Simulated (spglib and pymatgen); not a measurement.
## LaTlCd in P6₃/mmc

Space group P6₃/mmc (No. 194); a = 4.9986 Å, b = 4.9986 Å, c = 7.8639 Å, α = 90.00°, β = 90.00°, γ = 120.00°

| atom | site | symmetry | x | y | z |
|---|---|---|---|---|---|
| La | 2a | -3m. | 0.0000 | 0.0000 | 0.0000 |
| Tl | 2d | -6m2 | 0.6667 | 0.3333 | 0.2500 |
| Cd | 2c | -6m2 | 0.3333 | 0.6667 | 0.2500 |

Question: Expand the sites to the full conventional cell.

Answer: 6 atoms, in fractional coordinates:

```csv
atom,x,y,z
La,0.0000,0.0000,0.0000
La,0.0000,0.0000,0.5000
Tl,0.3333,0.6667,0.7500
Tl,0.6667,0.3333,0.2500
Cd,0.3333,0.6667,0.2500
Cd,0.6667,0.3333,0.7500
```

Structure: Materials Project mp-1018753, relaxed with DFT. Worked out with spglib and pymatgen to 0.01 Å.
